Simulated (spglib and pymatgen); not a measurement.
# Tb₃AlN: one structure

```yaml
crystal:
  lattice:
    - [4.78290, 0.00000, 0.00000]
    - [0.00000, 4.78290, 0.00000]
    - [0.00000, 0.00000, 4.78290]
  atoms:
    - { symbol: Tb, position: [0.50000, 0.50000, 0.00000] }
    - { symbol: Tb, position: [0.00000, 0.50000, 0.50000] }
    - { symbol: Tb, position: [0.50000, 0.00000, 0.50000] }
    - { symbol: Al, position: [0.00000, 0.00000, 0.00000] }
    - { symbol: N, position: [0.50000, 0.50000, 0.50000] }
```

Convert this structure to an XYZ file.


```xyz
5
Lattice="4.7829 0.0000 0.0000 0.0000 4.7829 0.0000 0.0000 0.0000 4.7829" Properties=species:S:1:pos:R:3 pbc="T T T"
Tb     2.3914     2.3914     0.0000
Tb     0.0000     2.3914     2.3914
Tb     2.3914     0.0000     2.3914
Al     0.0000     0.0000     0.0000
N      2.3914     2.3914     2.3914
```

Structure: Materials Project mp-1018638, relaxed with DFT. By spglib and pymatgen, symprec 0.01 Å.
